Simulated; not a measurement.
Species: SiF, net charge 0, doublet state. SMILES: F[Si]
Structure (B3LYP-D3(BJ)/def2-TZVP minimum search):
```
Si
F 1 1.6188
```
Charge 0, spin multiplicity 2.

Wanted: atomisation energy (electronic, to ground-state atoms); the coupled-cluster value holds the core correlation from cc-pwCVTZ, in kcal/mol. Valence correlation only, unless marked. UHF or UKS for open shells. No spin-orbit coupling. No relativistic terms. Basis-set limits of correlation are two-point, X^-3; Hartree-Fock from the larger set (for Q and 5 zeta extrapolated as (X+1)exp(-9√X)).

Level to compare with: CCSD(T)/CBS(cc-pV(Q+d)Z,cc-pV(5+d)Z) plus the core term, 142.5 kcal/mol. It is a level with limits of its own, and the differences hold the functionals' basis error too.

Problem. Rank these functionals by how close they come to CCSD(T)/CBS(cc-pV(Q+d)Z,cc-pV(5+d)Z), closest first: PBE0/def2-TZVPD; BHLYP/def2-TZVPD; BLYP/def2-TZVPD.

Solution. BLYP/def2-TZVPD (GGA, 144.1 kcal/mol, difference 1.6), PBE0/def2-TZVPD (global hybrid, 138.1 kcal/mol, difference -4.4), BHLYP/def2-TZVPD (global hybrid, 132.4 kcal/mol, difference -10.1)
